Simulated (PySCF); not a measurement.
Gas-phase reaction: 2 C₃H₅ (allyl) + 2 C₃H₄ (propyne) → 3 C₄H₆ (butadiene)

Method: PySCF energies plus ideal-gas RRHO corrections (1 bar). Table values come from the NASA 1993 polynomials. † marks an energy on the PBE0/def2-TZVP geometry and frequencies; other levels use their own. 6-31G* has spherical d functions here. Open shells (unrestricted): C₃H₅ (allyl) (multiplicity 2); the rest are closed-shell singlets. B3LYP is the form with VWN-RPA correlation. The table's entry may be an old estimate for C₃H₅ (allyl) (not checked at source).

B3LYP/6-31G* gives ΔH°(298 K) = -366.8 kJ.

### Question
What does PBE0/def2-SVP† give, and where does the table lie?

### Answer
PBE0/def2-SVP†: -375.9 kJ. Table: -377.0 kJ.
